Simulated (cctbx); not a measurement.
# Symmetry from intensities

Cell: a = 8.5930 Å, b = 7.0760 Å, c = 10.1860 Å, α = 90.00°, β = 90.00°, γ = 90.00°. Expected content of the cell: Pb8 Sb8 Pd16.

The data are simulated with cctbx, not measured: Mo Kα, λ = 0.71073 Å, to d = 0.84 Å, 50 % of the full sphere, strongest reflection 70000 counts, noise from counting, a 1.5 % proportional error and a noise floor of 15 counts (s.d.); no absorption.

A first pass over the reflections prints:

```text
2153 reflections to d = 0.840 A
centring   violations  <I/sigma> of those
    A        413 of  1067      9.9
    B        413 of  1093      9.6
    C          0 of  1090     -0.0
    I        453 of  1098     10.2
    R        581 of  1465     10.2
    F        413 of  1625      6.5
Laue class    unique    Rint  (classes that these axes allow; Friedel mates merged)
C 1 2/m 1         535   0.068
C 2/m 1 1         535   0.073
C m m m           326   0.073
space group    extra absences  I>4sigma  <I/sigma>
C 2 2 21                8          0      -0.2  acentric
C 2 2 2                 0          0         -  acentric
C m m 2                 0          0         -  acentric
C m c 21               52          0       0.1  acentric
C 2 m m                 0          0         -  acentric
C m 2 m                 0          0         -  acentric
C 2 c m                52          0       0.1  acentric
C m c m                52          0       0.1  centric
C m m m                 0          0         -  centric
Wilson B = 1.99 A^2   <|E^2-1|> = 1.014 (0.968 centric, 0.736 acentric)   E^2>4: 4.9 %
shell (A)         n   <I/sigma>
10.19 - 1.68     48     22.6
 1.68 - 1.34     44     23.5
 1.34 - 1.17     39     22.7
 1.17 - 1.06     41     21.4
 1.06 - 0.99     39     17.2
 0.99 - 0.93     35     17.9
 0.93 - 0.88     40     22.7
 0.88 - 0.84     40     16.6
```

Q: Read the symmetry from these tables.

The reflections that C centring forbids are absent (⟨I/σ⟩ near 0), so the lattice is C.

Rint stays low (0.068 to 0.073) up to C m m m, the highest class in these axes. It includes Bijvoet differences, since Friedel mates are merged.

9 settings pass the absence test. The most absences obeyed, 52, belong to C m c 21, C 2 c m and C m c m, which absences can't tell apart.

⟨|E²−1|⟩ = 1.014 leans to a centrosymmetric structure. Here that hint misleads: the statistic assumes many like atoms on general positions, and few, heavy or special-position atoms break it. The Wilson B of 1.99 Å² means U ≈ 0.0252 Å².

The true group is Cmc2_1 (no. 36), Laue class mmm, non-centrosymmetric. The tables only narrow the choice to the tied entries; cell content, site symmetry and trial solutions must settle it.

The model is made up (kin elements in a known structure type, no relaxation), so it says nothing on whether the phase exists.

Cost of the run (cctbx, space-group search, SbPd2Pb): 0.25 s of wall time on 1 thread of Arm Neoverse V2, shared host.

[Logs are printed without paths, hosts, clocks, repeated set-up lines and the standing remarks that a program may print on its own settings, such as how far it seeks lower states.]
